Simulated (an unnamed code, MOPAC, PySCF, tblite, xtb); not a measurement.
Potential energy surface of H₂Cl, doublet: collinear H-Cl-H surface. Scanned: H-Cl distance and Cl-H distance.

Methods: GFN2-xTB, 300 K electronic temperature (tblite); UHF/def2-SVP (PySCF); FCI/def2-SVP = unnamed code with full CI/def2-SVP, frozen core; UHF/def2-SVP (unnamed code); MP2/def2-SVP = MP2 on UHF/def2-SVP, frozen core in the unnamed code; CCSD/def2-SVP = CCSD on UHF/def2-SVP, frozen core (unnamed code); CCSD(T)/def2-SVP = CCSD(T) on UHF/def2-SVP, frozen core run with the unnamed code; CASSCF(9,6)/def2-SVP (unnamed code); MRCISD+Q/def2-SVP = FIC MRCISD+Q on CASSCF(9,6)/def2-SVP, frozen core (unnamed code); NEVPT2/def2-SVP = SC NEVPT2 on CASSCF(9,6)/def2-SVP, frozen core run with the unnamed code; NEVPT4(SD)/def2-SVP = FIC NEVPT4(SD) on CASSCF(9,6)/def2-SVP, frozen core run with the unnamed code; CCSDT/def2-SVP = CCSDT on UHF/def2-SVP, frozen core run with the unnamed code; CCSDT(Q)/def2-SVP = CCSDT(Q) on UHF/def2-SVP, frozen core (unnamed code); UKS-PBE0/def2-SVP = unnamed code with unrestricted PBE0/def2-SVP; UKS-PBE/def2-SVP = unrestricted PBE/def2-SVP (unnamed code); PM7, unrestricted, heats of formation (MOPAC); PM6, unrestricted, heats of formation (MOPAC); GFN1-xTB (xtb); UKS-B3LYP/6-31G* = unrestricted B3LYP/6-31G*, spherical d in PySCF; UKS-LDA (SVWN5)/6-31G* = unrestricted LDA (SVWN5)/6-31G*, spherical d in PySCF; UHF/3-21G = unrestricted Hartree-Fock/3-21G (PySCF); UMP2/6-31G* = PySCF 2.14.0 with unrestricted MP2 (frozen core)/6-31G*, spherical d.

Energies in mEh at chosen points (x: H-Cl distance (Å); y: Cl-H distance (Å)), relative to x = 1.29, y = 3.71:

```tsv
method	(1.94, 1.96)	(1.65, 1.26)	(1.65, 1.16)	(1.52, 2.11)	(1.65, 1.74)	(1.16, 3.16)	(1.09, 3.71)
GFN2-xTB	47.5	28.4	41.6	15.7	24.2	7.3	22.5
UHF	85.4	43.9	58.0	37.7	61.0	10.4	30.7
FCI/def2-SVP	82.6	33.7	49.2	31.3	49.6	11.6	32.7
UHF/def2-SVP	85.4	43.9	58.0	37.7	61.0	10.4	30.7
MP2/def2-SVP	100.0	36.3	50.9	34.6	60.9	10.9	31.7
CCSD/def2-SVP	85.8	34.4	49.7	32.1	51.5	11.5	32.4
CCSD(T)/def2-SVP	83.7	33.9	49.3	31.5	50.1	11.6	32.6
CASSCF(9,6)/def2-SVP	78.7	44.7	61.1	30.8	53.2	13.4	35.0
MRCISD+Q/def2-SVP	83.0	34.4	49.9	31.6	50.3	11.6	32.7
NEVPT2/def2-SVP	82.9	35.7	51.1	31.7	50.7	11.4	32.0
NEVPT4(SD)/def2-SVP	83.0	34.4	49.8	31.6	50.2	11.6	32.6
CCSDT/def2-SVP	82.7	33.8	49.3	31.3	49.7	11.6	32.7
CCSDT(Q)/def2-SVP	82.6	33.7	49.2	31.3	49.6	11.6	32.7
UKS-PBE0/def2-SVP	73.5	24.3	40.9	25.3	37.6	12.1	33.5
UKS-PBE/def2-SVP	63.0	21.2	39.5	20.4	29.1	13.6	35.7
PM7	92.1	13.3	23.5	28.1	46.3	8.3	24.4
PM6	94.6	8.5	23.9	25.8	40.7	14.1	35.7
GFN1-xTB	54.7	8.6	23.0	15.4	16.0	7.1	24.8
UKS-B3LYP/6-31G*	64.6	23.9	41.0	22.3	32.7	12.4	34.0
UKS-LDA (SVWN5)/6-31G*	51.4	12.0	30.8	12.7	17.8	13.1	36.4
UHF/3-21G	61.5	45.2	61.4	27.6	45.8	12.8	34.2
UMP2/6-31G*	92.3	41.1	55.9	33.6	60.4	11.5	32.4
```
